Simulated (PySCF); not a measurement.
C2H3BO3, SMILES B1(C(CO1)=O)O.

Geometry optimised at PBE0-D3(BJ)/def2-SVP. The structure was generated by enumeration, and PubChem lists no compound with its InChIKey, so it may never have been made. Other conformers were not sampled.

Level of theory: PBE/def2-TZVP (PySCF).

The total energy comes out as -328.35934 hartree. The point group is Cs and the highest occupied level comes out as -5.69 eV. The lowest empty level comes out as -3.01 eV and the orbital gap is 2.68 eV. The dipole moment comes out as 0.43 D. The quadrupole, principal values (traceless, Buckingham form, about the centre of nuclear charge) is -15.38, 3.37, 12.01 D·Å and the mean static polarisability is 45.1 bohr³ (6.68 Å³). The polarisability, principal values comes out as 32.4, 48.4, 54.4 bohr³.
